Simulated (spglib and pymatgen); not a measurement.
PrNi2B2C in I4/mmm

```cif
data_C2B4Ni4Pr2
_chemical_formula_sum 'Pr2 Ni4 B4 C2'
_space_group_name_H-M_alt 'I4/mmm'
_space_group_IT_number 139
_space_group_name_Hall '-I 4 2'
_cell_length_a 3.71334
_cell_length_b 3.71334
_cell_length_c 9.91982
_cell_angle_alpha 90.000
_cell_angle_beta 90.000
_cell_angle_gamma 90.000
loop_
_atom_site_label
_atom_site_type_symbol
_atom_site_symmetry_multiplicity
_atom_site_Wyckoff_symbol
_atom_site_fract_x
_atom_site_fract_y
_atom_site_fract_z
_atom_site_occupancy
Pr1 Pr 2 a 0.00000 0.00000 0.00000 1
Ni1 Ni 4 d 0.00000 0.50000 0.25000 1
B1 B 4 e 0.00000 0.00000 0.34920 1
C1 C 2 b 0.00000 0.00000 0.50000 1
```

Task: Decompose the zone-centre vibrations into irreducible representations and say which are IR or Raman active.

Result: Point group 4/mmm, 6 atoms in the primitive cell, 18 modes. Γ = A1g + B1g + 2Eg + 4A2u + 4Eu. Acoustic: A2u + Eu. IR active: 3A2u + 3Eu. Raman active: A1g + B1g + 2Eg. Silent: none. (Labels as in phonopy's character tables, standard setting.)

Structure: Materials Project mp-6140, relaxed with DFT. Worked out with spglib and pymatgen to 0.01 Å.
